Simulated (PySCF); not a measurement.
Gas-phase reaction: 3 vinylsilane → 3 SiH + 2 C3H7 (n-propyl) + H

Energies from PySCF (xtb for GFN2), thermal terms from the rigid-rotor harmonic-oscillator model, ideal gas at 1 bar. † marks an energy on the PBE0/def2-TZVP geometry and frequencies; other levels use their own. Open shells (unrestricted): SiH (multiplicity 2, electronic degeneracy 4), C3H7 (n-propyl) (multiplicity 2), H (multiplicity 2); the rest are closed-shell singlets. GFN2 has no spin-polarisation term. Spin-orbit splitting is ignored; it lowers the true energy and changes the entropy of SiH. No R ln 2 is added for the mirror-image form of C3H7 (n-propyl). The harmonic model lacks anharmonicity and excited electronic states, which grow with temperature; levels with a mode under 35 cm⁻¹ are left out. Internal rotation in vinylsilane, C3H7 (n-propyl) is treated as a harmonic vibration of one conformer, which makes the entropy rough. Warning, point group unlike the PBE0 one: C3H7 (n-propyl) (GFN2-xTB).

ΔH° and ΔS° at 298 K: BLYP/def2-TZVP† 1195 kJ, 427 J/K; GFN2-xTB 1379 kJ, 422 J/K; HF/def2-TZVP† 955 kJ, 427 J/K; M06-2X/def2-TZVP† 1232 kJ, 427 J/K; PBE/def2-SVP 1190 kJ, 422 J/K.

With the heat capacities included, give log10 K (1 bar) at 1200, 1400, 1600, 1800, 2000 K from BLYP/def2-TZVP†, GFN2-xTB, HF/def2-TZVP†, M06-2X/def2-TZVP†, PBE/def2-SVP.


| T (K) | BLYP/def2-TZVP† | GFN2-xTB | HF/def2-TZVP† | M06-2X/def2-TZVP† | PBE/def2-SVP |
|---|---|---|---|---|---|
| 1200 | -29.7 | -38.3 | -19.3 | -31.3 | -29.8 |
| 1400 | -22.4 | -29.9 | -13.4 | -23.8 | -22.5 |
| 1600 | -16.9 | -23.6 | -9.1 | -18.1 | -17.1 |
| 1800 | -12.6 | -18.7 | -5.7 | -13.7 | -12.9 |
| 2000 | -9.3 | -14.8 | -3.0 | -10.3 | -9.5 |
